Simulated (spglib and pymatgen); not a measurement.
The cell below is in an arbitrary setting: basis, origin, orientation and order of atoms are not standard.

```
CELL_PARAMETERS angstrom
     -3.52668     0.00000     0.00000
      1.76334    -1.76334     4.63927
     -1.76334     1.76334     4.63927
ATOMIC_POSITIONS crystal
  B  0.52791 0.28107 0.22788
  B  0.52791 0.97739 0.92420
  Co 0.02791 0.37923 0.32604
  Co 0.02791 0.87923 0.82604
  Ho 0.52791 0.62923 0.57604
```

Question: What is the symmetry of this crystal? Give space group, standard cell and sites.

Answer: Tetragonal, point group 4/mmm, Pearson symbol tI10; the primitive cell holds 5 atoms. Sites, in one of the equivalent choices of origin:

Space group I4/mmm (No. 139); a = b = 3.5267 Å, c = 9.2785 Å, α = β = γ = 90.00°

```tsv
atom	site	symmetry	x	y	z
Ho	2a	4/mmm	0.0000	0.0000	0.0000
Co	4d	-4m2	0.0000	0.5000	0.2500
B	4e	4mm	0.0000	0.0000	0.3482
```

The structure is the DFT-relaxed one (GGA, GGA+U or r2SCAN) of Materials Project entry mp-573995. By spglib and pymatgen, symprec 0.01 Å.
